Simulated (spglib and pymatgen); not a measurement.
Space group P2/m (No. 10); a = 4.6610 Å, b = 3.4959 Å, c = 5.8623 Å, α = γ = 90.00°, β = 110.74°

| atom | site | symmetry | x | y | z |
|---|---|---|---|---|---|
| Na | 1g | 2/m | 0.5000 | 0.0000 | 0.5000 |
| Na | 1b | 2/m | 0.0000 | 0.5000 | 0.0000 |
| H | 1f | 2/m | 0.0000 | 0.5000 | 0.5000 |
| F | 2m | m | 0.3438 | 0.0000 | 0.0752 |
| F | 2n | m | 0.1734 | 0.5000 | 0.4056 |

Problem. What layers does a cut along (100) meet, and what is the surface unit cell?

Solution. Surface mesh 3.496 Å × 5.862 Å, angle 90.0°, area 20.49 Å². The stacking repeats (up to a lateral shift) every 4.359 Å. Layers (atoms within 0.1 Å grouped), per mesh:

```csv
layer,height (Å),atoms,gap to next (Å)
1,0.00,F,0.74
2,0.74,F,0.68
3,1.42,Na,0.68
4,2.10,F,0.74
5,2.85,F,0.76
6,3.60,H Na,0.76
```

Structure: Materials Project mp-37458, relaxed with DFT. By spglib and pymatgen, symprec 0.01 Å.
